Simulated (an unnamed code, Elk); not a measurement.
**Ni2BiCN2: X-ray structure factors from the self-consistent density**

Structure refinements treat a crystal as free atoms side by side. For a made-up structure of Ni2BiCN2 (cell and positions from a PBEsol relaxation) the runs below show what the calculated density changes in F(hkl).

Program: Elk 11.2.3 (patched build). Level of theory: DFT, PBE, all-electron APW+lo, Dirac cores, scalar-relativistic bands, static density, no spin. Results are calculated unless marked as measured.

The structure was built from a prototype and need not be the compound's stable phase.

## Step 1: The starting structure

It takes space group I4/mmm (No. 139, tetragonal). Conventional cell: a = 4.059 Å, b = 4.059 Å, c = 8.367 Å, α = 90.00°, β = 90.00°, γ = 90.00°. Bi has 4 C at 2.87 Å and 8 Ni at 2.91 Å and 2 N at 2.92 Å nearest. Ni has 4 N at 2.19 Å nearest. Nearest to N lie 1 C at 1.27 Å and 4 Ni at 2.19 Å. C has 2 N at 1.27 Å and 4 Bi at 2.87 Å nearest. Farther neighbours and most contacts between anions are not listed.

## Step 2: Ground state and structure factors

An all-electron density is needed, since X-rays see the cores too. Task 0 finds the density and task 195 Fourier-transforms it; tshift is off so that phases refer to the origin typed.

The input, elk.in:

```
tasks
  0
  195

xctype
  20

spinpol
  .false.

rgkmax
  7.0

gmaxvr
  14.0

lmaxo
  7

lmaxapw
  8

swidth
  0.002

tshift
  .false.

ramdisk
  .false.

hmaxvr
  5.5

maxscl
  120

epspot
  1e-06

sppath
  './'

avec
  -3.83506580595 3.83506580595 7.90598398603
  3.83506580595 -3.83506580595 7.90598398603
  3.83506580595 3.83506580595 -7.90598398603

atoms
  4
  'Bi.in'
  1
  0.0000000000 0.0000000000 -0.0000000000   0.000000 0.000000 0.000000
  'Ni.in'
  2
  0.2500000000 0.7500000000 0.5000000000   0.000000 0.000000 0.000000
  0.7500000000 0.2500000000 0.5000000000   0.000000 0.000000 0.000000
  'N.in'
  2
  0.6512443170 0.6512443170 0.0000000000   0.000000 0.000000 0.000000
  0.3487556830 0.3487556830 0.0000000000   0.000000 0.000000 0.000000
  'C.in'
  1
  0.5000000000 0.5000000000 0.0000000000   0.000000 0.000000 0.000000

ngridk
  8 8 8
```

On the command line:

```bash
$ OMP_NUM_THREADS=4 elk
```

Numbers of over 12 decimals in the logs are rounded to 6 here.

The program printed:

```text
┌─────────────────────────┐
│ Elk code version 11.2.3 │
└─────────────────────────┘

All units are atomic (Hartree, Bohr, etc.)

┌─────────────────────────────────────────────────┐
│ Ground-state run starting from atomic densities │
└─────────────────────────────────────────────────┘

Lattice vectors :
  -3.835065806       3.835065806       7.905983986
   3.835065806      -3.835065806       7.905983986
   3.835065806       3.835065806      -7.905983986

Reciprocal lattice vectors :
  0.1815462140E-16  0.8191756837      0.3973689624
  0.8191756837      0.1815462140E-16  0.3973689624
  0.8191756837      0.8191756837     -0.2624782812E-17

Unit cell volume      :    465.1163031
Brillouin zone volume :   0.5333079314

Muffin-tin inner radius fraction :   0.1000000000E-01

Nuclei treated as point charges

Species : 1 (Bi)
 parameters loaded from : Bi.in
 name : bismuth
 nuclear charge    :   -83.00000000
 electronic charge :    83.00000000
 atomic mass :    380947.9285
 muffin-tin radius :    2.800000000
 number of radial points in muffin-tin :   1393
 inner part over the whole radius :   0.9976520004E-02
 number on inner part of muffin-tin    :   1001
 approximate nuclear radius :   0.1052171418E-03
 number of mesh points to nuclear radius :    526
 atomic positions (lattice), magnetic fields (Cartesian) :
  1 :   0.00000000  0.00000000  0.00000000    0.00000000  0.00000000  0.00000000

Species : 2 (Ni)
 parameters loaded from : Ni.in
 name : nickel
 nuclear charge    :   -28.00000000
 electronic charge :    28.00000000
 atomic mass :    106991.5231
 muffin-tin radius :    2.400000000
 number of radial points in muffin-tin :    993
 inner part over the whole radius :   0.9944305101E-02
 number on inner part of muffin-tin    :    701
 approximate nuclear radius :   0.7325707712E-04
 number of mesh points to nuclear radius :    335
 atomic positions (lattice), magnetic fields (Cartesian) :
  1 :   0.25000000 -0.25000000  0.50000000    0.00000000  0.00000000  0.00000000
  2 :  -0.25000000  0.25000000  0.50000000    0.00000000  0.00000000  0.00000000

Species : 3 (N)
 parameters loaded from : N.in
 name : nitrogen
 nuclear charge    :   -7.000000000
 electronic charge :    7.000000000
 atomic mass :    25532.65216
 muffin-tin radius :    1.170735148
 number of radial points in muffin-tin :    593
 inner part over the whole radius :   0.9827423707E-02
 number on inner part of muffin-tin    :    401
 approximate nuclear radius :   0.4939692610E-04
 number of mesh points to nuclear radius :    175
 atomic positions (lattice), magnetic fields (Cartesian) :
  1 :  -0.34875568 -0.34875568  0.00000000    0.00000000  0.00000000  0.00000000
  2 :   0.34875568  0.34875568  0.00000000    0.00000000  0.00000000  0.00000000

Species : 4 (C)
 parameters loaded from : C.in
 name : carbon
 nuclear charge    :   -6.000000000
 electronic charge :    6.000000000
 atomic mass :    21894.16674
 muffin-tin radius :    1.170735148
 number of radial points in muffin-tin :    593
 inner part over the whole radius :   0.9837765795E-02
 number on inner part of muffin-tin    :    400
 approximate nuclear radius :   0.4747601631E-04
 number of mesh points to nuclear radius :    171
 atomic positions (lattice), magnetic fields (Cartesian) :
  1 :   0.50000000  0.50000000  0.00000000    0.00000000  0.00000000  0.00000000

Total number of atoms per unit cell :    6
Total muffin-tin volume :    227.9284188
 ratio of muffin-tin to unit cell volume :   0.4900460752

Spin treatment :
 spin-unpolarised

Number of Bravais lattice symmetries :   16
Number of crystal symmetries         :   16
Crystal has inversion symmetry
Real symmetric eigensolver will be used

k-point grid :      8     8     8
k-point offset :    0.000000000       0.000000000       0.000000000
k-point set is reduced with full crystal symmetry group
Total number of k-points :       59

Muffin-tin radius times maximum |G+k| :    7.000000000
 using average radius
[...]
from k-point 44 to k-point 49
Estimated direct band gap   :   0.3612940718E-01
 at k-point 3

Charges :
 core                        :    98.00000000
 valence                     :    61.00000000
 interstitial                :    10.11983100
 muffin-tins (core leakage)
  species : 1 (Bi)
[...]
species : 2 (Ni)
[...]
species : 3 (N)
[...]
species : 4 (C)
[...]
total in muffin-tins        :    148.8801690
 total calculated charge     :    158.9979002
 total charge                :    159.0000000
 error                       :   0.2099827612E-02

RMS change in Kohn-Sham potential (target) :    1.802002643     (  0.1000000000E-05)
Absolute change in total energy (target)   :   0.6068793264     (  0.1000000000E-03)

[... loops 3 to 18 left out ...]

┌──────────────────┐
│ Loop number : 19 │
└──────────────────┘

Energies :
 Fermi                       :     0.366444
 sum of occupied eigenvalues :     -15179.452742405
 electron kinetic            :      28483.709530056
 core electron kinetic       :      27991.214454936
 Coulomb                     :     -52709.170326898
 Coulomb potential           :     -42951.269652892
 nuclear-nuclear             :     -2177.2322602584
 electron-nuclear            :     -58151.835292041
 Hartree                     :      7619.8972254017
 Madelung                    :     -31233.535500452
 xc potential                :     -711.89261956984
 exchange                    :     -536.61558556023
 correlation                 :     -8.526208
 electron entropic           :    -0.10988902613433E-02
 total energy                :     -24770.603689210

Density of states at Fermi energy :    83.18290795
 (states/Hartree/unit cell)

Estimated indirect band gap :   0.9341007475E-03
 from k-point 23 to k-point 50
Estimated direct band gap   :   0.1291694300E-02
 at k-point 50

Charges :
 core                        :    98.00000000
 valence                     :    61.00000000
 interstitial                :    10.83825941
 muffin-tins (core leakage)
  species : 1 (Bi)
[...]
species : 2 (Ni)
[...]
species : 3 (N)
[...]
species : 4 (C)
[...]
total in muffin-tins        :    148.1617406
 total calculated charge     :    158.9977818
 total charge                :    159.0000000
 error                       :   0.2218249814E-02

RMS change in Kohn-Sham potential (target) :   0.5641825730E-06 (  0.1000000000E-05)
Absolute change in total energy (target)   :   0.4704702587E-04 (  0.1000000000E-03)

Convergence targets achieved

┌──────────────────┐
│ Loop number : 20 │
└──────────────────┘

Energies :
 Fermi                       :     0.366444
 sum of occupied eigenvalues :     -15179.452719132
 electron kinetic            :      28483.709529077
 core electron kinetic       :      27991.214456937
 Coulomb                     :     -52709.170318699
 Coulomb potential           :     -42951.269651570
 nuclear-nuclear             :     -2177.2322602584
 electron-nuclear            :     -58151.835274778
 Hartree                     :      7619.8972163382
 Madelung                    :     -31233.535492914
 xc potential                :     -711.89259663955
 exchange                    :     -536.61558481069
 correlation                 :     -8.526208
 electron entropic           :    -0.10988909149955E-02
 total energy                :     -24770.603681228

Density of states at Fermi energy :    83.18295632
 (states/Hartree/unit cell)

Estimated indirect band gap :   0.9341037453E-03
 from k-point 23 to k-point 50
Estimated direct band gap   :   0.1291689938E-02
 at k-point 50

Charges :
 core                        :    98.00000000
 valence                     :    61.00000000
 interstitial                :    10.83825951
 muffin-tins (core leakage)
  species : 1 (Bi)
[...]
species : 2 (Ni)
[...]
species : 3 (N)
   atom 1                    :    4.418223355     (  0.1287503661E-03)
   atom 2                    :    4.418223355     (  0.1287503661E-03)
  species : 4 (C)
   atom 1                    :    3.531919178     (  0.8351834690E-03)
 total in muffin-tins        :    148.1617405
 total calculated charge     :    158.9977818
 total charge                :    159.0000000
 error                       :   0.2218249794E-02

┌──────────────────────────────┐
│ Self-consistent loop stopped │
└──────────────────────────────┘

Warning : core states of species 1 leak from the muffin-tin :   0.6801071499E-03

Warning : core states of species 2 leak from the muffin-tin :   0.2868218583E-03

Warning : core states of species 3 leak from the muffin-tin :   0.1287503661E-03

Warning : core states of species 4 leak from the muffin-tin :   0.8351834690E-03

Wrote STATE.OUT
```

The job ended after 81 s (4 threads of Arm Neoverse V1, shared host; peak memory 0.21 GiB; 4.7 min of CPU time).

SFACRHO.OUT:

```text

h k l indices transformed by vhmat matrix:
   1.000000000       0.000000000       0.000000000    
   0.000000000       1.000000000       0.000000000    
   0.000000000       0.000000000       1.000000000    

      h      k      l  multipl.   |H|            Re(F)            Im(F)           |F|

      0      0      0      1   0.0000000       159.00000      0.36251368E-15   159.00000    
     -1     -1      1      2  0.79473792       27.028956      0.50489775E-14   27.028956    
      0     -1      1      8  0.91046740       64.123161      0.89389395E-16   64.123161    
      1     -1      0      4   1.1584894       40.093942      0.96121331E-15   40.093942    
      0     -2      1      8   1.4048865       113.42855     -0.14013161E-14   113.42855    
      1      2     -1      8   1.4464327       73.856459     -0.35417754E-14   73.856459    
     -2     -2      2      2   1.5894758       105.07435     -0.12937209E-13   105.07435    
     -1      1     -1      4   1.6383514       118.69658      0.42330298E-14   118.69658    
      0      2     -2      8   1.8209348       25.799887     -0.78271524E-14   25.799887    
     -1      0     -1     16   1.8743388       56.820493      0.53536326E-15   56.820493    
      2      2     -3      8   1.9668582       22.496303     -0.11004982E-13   22.496303    
     -3     -2      3      8   2.1490931       58.214019     -0.21843862E-14   58.214019    
      0      3     -1     16   2.1854892       63.720067     -0.11903142E-14   63.720067    
     -3     -1      3      8   2.2826802       91.649104      0.12201807E-14   91.649104    
      2     -2      0      4   2.3169787       101.12045      0.18072426E-15   101.12045    
      3      3     -3      2   2.3842138       31.174843      0.36851921E-13   31.174843    
      1      1     -3      8   2.4494895       25.155876     -0.10165795E-13   25.155876    
     -1      2      1      8   2.4894460       52.070633      0.11050175E-14   52.070633
```

Elk indexes on the primitive cell of elk.in and gives |H| = 4π sin θ/λ in inverse bohr. Below, one row stands for each form hkl of the conventional cell (m members, Friedel mates merged), F is for one primitive cell and the density is static (no thermal factor). Free-atom factors are Waasmaier and Kirfel's, and R is Σm||F|−|F'||/Σm|F|. Elk warned that it couldn't find a linearisation energy, which lowers the accuracy of some states in this run and its variants.

```
hkl   m  sin θ/λ (Å⁻¹)  abs F, DFT  neutral atoms   diff.
002   2          0.119      27.029         27.683  -0.654
101   8          0.137      64.123         64.417  -0.294
110   4          0.174      40.094         40.074  +0.020
112   8          0.211     113.429        113.357  +0.072
103   8          0.217      73.856         73.671  +0.186
004   2          0.239     105.074        105.415  -0.341
200   4          0.246     118.697        118.267  +0.430
202   8          0.274      25.800         25.648  +0.152
211  16          0.282      56.821         57.143  -0.323
114   8          0.296      22.496         22.420  +0.076
105   8          0.323      58.214         58.180  +0.034
213  16          0.329      63.720         63.686  +0.034
204   8          0.343      91.649         91.691  -0.042
220   4          0.348     101.121        100.946  +0.175
006   2          0.358      31.175         31.281  -0.107
222   8          0.368      25.156         25.003  +0.153
301   8          0.374      52.071         52.196  -0.125
310   8          0.390      31.559         31.400  +0.158
```

## Step 3: The highest occupied states alone

An energy window below the Fermi level keeps the highest occupied states, to see at which angles they scatter; shallow core shells can lie inside it and anion s states outside. No new self-consistency is needed.

Edit elk.in of step 2 so:

```diff
@@ -1,3 +1,2 @@
 tasks
-  0
   195
@@ -40,2 +39,5 @@
 
+wsfac
+  -0.001050 0.666440
+
 sppath
```

On the command line:

```bash
$ OMP_NUM_THREADS=4 elk
```

The program printed:

```text
┌─────────────────────────────────┐
│ Elk code version 11.2.3 started │
└─────────────────────────────────┘

Info(readinput): the functional depends on the density's gradient
 muffin-tin radial points multiplied by    2.00000
 (not where nrmtscf is given)

┌────────────────────┐
│ Current task : 195 │
└────────────────────┘
Info(checkmt): changed muffin-tin radius of species 3 (N) from   1.8000 to   1.1707
Info(checkmt): changed muffin-tin radius of species 4 (C) from   1.8000 to   1.1707

Warning(linengy): could not find 2 linearisation energies in s.c. loop 1

Info(sfacrho): density structure factors written to SFACRHO.OUT

 Energy window :  -0.1050000000E-02  0.6664400000

┌──────────────────┐
│ Elk code stopped │
└──────────────────┘
```

Run time: 12 s. Hardware: 4 threads; peak memory 0.16 GiB.

States within 10 eV below the Fermi level hold 33.00 electrons; any levels below the window count with the cores. Their amplitudes can exceed the total, where window and core parts have opposite phase:

```
hkl  sin θ/λ (Å⁻¹)  abs F, window  abs F, all
002          0.119         15.244      27.029
101          0.137          3.571      64.123
110          0.174          6.999      40.094
112          0.211         10.582     113.429
103          0.217          2.705      73.856
004          0.239          8.854     105.074
200          0.246         13.256     118.697
202          0.274          9.392      25.800
211          0.282          1.725      56.821
114          0.296          8.732      22.496
```

## Step 4: Another functional

The difference from free atoms is small, so it is set against the change that PBEsol makes.

Edit elk.in of step 3 so:

```diff
@@ -1,2 +1,3 @@
 tasks
+  0
   195
@@ -4,3 +5,3 @@
 xctype
-  20
+  22
 
@@ -39,5 +40,2 @@
 
-wsfac
-  -0.001050 0.666440
-
 sppath
```

On the command line:

```bash
$ OMP_NUM_THREADS=4 elk
```

The program printed:

```text
┌─────────────────────────┐
│ Elk code version 11.2.3 │
└─────────────────────────┘

All units are atomic (Hartree, Bohr, etc.)

┌─────────────────────────────────────────────────┐
│ Ground-state run starting from atomic densities │
└─────────────────────────────────────────────────┘

Lattice vectors :
  -3.835065806       3.835065806       7.905983986
   3.835065806      -3.835065806       7.905983986
   3.835065806       3.835065806      -7.905983986

Reciprocal lattice vectors :
  0.1815462140E-16  0.8191756837      0.3973689624
[...]
total in muffin-tins        :    148.1349052
 total calculated charge     :    158.9977206
 total charge                :    159.0000000
 error                       :   0.2279386910E-02

┌──────────────────────────────┐
│ Self-consistent loop stopped │
└──────────────────────────────┘

Warning : core states of species 1 leak from the muffin-tin :   0.6851656584E-03

Warning : core states of species 2 leak from the muffin-tin :   0.2930380555E-03

Warning : core states of species 3 leak from the muffin-tin :   0.1320261594E-03

Warning : core states of species 4 leak from the muffin-tin :   0.8569591058E-03

Wrote STATE.OUT
[key lines of the parts left out:]
total energy                :     -24761.787265293
```

Wall time 77 s (4 threads); peak memory 0.22 GiB.

Against the first run R = 0.01 %; the largest change is -0.076 at 200.

## Step 5: A coarser k-mesh

About half the k-points along each axis test the sampling.

Edit elk.in of step 4 so:

```diff
@@ -5,3 +5,3 @@
 xctype
-  22
+  20
 
@@ -66,2 +66,2 @@
 ngridk
-  8 8 8
+  4 4 4
```

On the command line:

```bash
$ OMP_NUM_THREADS=4 elk
```

The program printed:

```text
┌─────────────────────────┐
│ Elk code version 11.2.3 │
└─────────────────────────┘

All units are atomic (Hartree, Bohr, etc.)

┌─────────────────────────────────────────────────┐
│ Ground-state run starting from atomic densities │
└─────────────────────────────────────────────────┘

Lattice vectors :
  -3.835065806       3.835065806       7.905983986
   3.835065806      -3.835065806       7.905983986
   3.835065806       3.835065806      -7.905983986

Reciprocal lattice vectors :
  0.1815462140E-16  0.8191756837      0.3973689624
[...]
total in muffin-tins        :    148.1599631
 total calculated charge     :    158.9978373
 total charge                :    159.0000000
 error                       :   0.2162696337E-02

┌──────────────────────────────┐
│ Self-consistent loop stopped │
└──────────────────────────────┘

Warning : core states of species 1 leak from the muffin-tin :   0.6803547681E-03

Warning : core states of species 2 leak from the muffin-tin :   0.2865135867E-03

Warning : core states of species 3 leak from the muffin-tin :   0.1287438726E-03

Warning : core states of species 4 leak from the muffin-tin :   0.8352636360E-03

Wrote STATE.OUT
[key lines of the parts left out:]
total energy                :     -24770.602318617
```

Elapsed: 34 s, on 4 threads; peak memory 0.23 GiB.

Against the first run R = 0.00 %; the largest change is +0.017 at 004.

## Step 6: Settings against the effect

```
          run  R against the first run (%)  R against neutral atoms, low angle (%)  wall time
PBE, rgkmax 7                         0.00                                    0.36       81 s
       PBEsol                         0.01                                    0.34       77 s
 k-mesh 4×4×4                         0.00                                    0.36       34 s
```

## Step 7: What came out

```json
{
 "R against neutral atoms, sin θ/λ < 0.3 Å⁻¹": "0.36 %",
 "R against neutral atoms, 0.3 to 0.82 Å⁻¹": "0.15 %"
}
```

**Reading.** Independent neutral atoms miss the calculated amplitudes by R = 0.36 % below 0.3 Å⁻¹ and 0.15 % from there to 0.82 Å⁻¹; by shells, 0.64 % below 0.15 Å⁻¹ (2 forms), 0.32 % 0.15 to 0.3 (8 forms), 0.19 % 0.3 to 0.45 (16 forms), 0.14 % above 0.45 (96 forms). Bonding, aspherical density and the tables' own atoms all enter these figures, and the runs don't part them. The largest change of an amplitude is -0.65 electrons, at 002. The window's part falls from 33.0 electrons at the origin to at most 4.07 between 0.45 and 0.82 Å⁻¹, where compact states inside the window still scatter. Below 0.3 Å⁻¹ the changes that finished (PBEsol and k-mesh 4×4×4) move F by R = 0.04 % at most, against the 0.36 % that separates it from free atoms. The basis has no finished test. These runs have no spin, though d or f shells may be open. The electron count is odd, so without spin the run is a metal by force. Spin-orbit coupling is left out, which can matter for elements this heavy. Part of the difference isn't bonding: the tables are fits to free atoms and ions calculated by other methods than this functional. Thermal motion, anomalous dispersion and extinction are left out.

[Logs are printed without paths, hosts, clocks, repeated set-up lines and the standing remarks that a program may print on its own settings, such as how far it seeks lower states.]

[Hosts, paths, dates, database ids (printed as entryN), source tags and the programs' standing remarks are cut or masked in the printed files.]
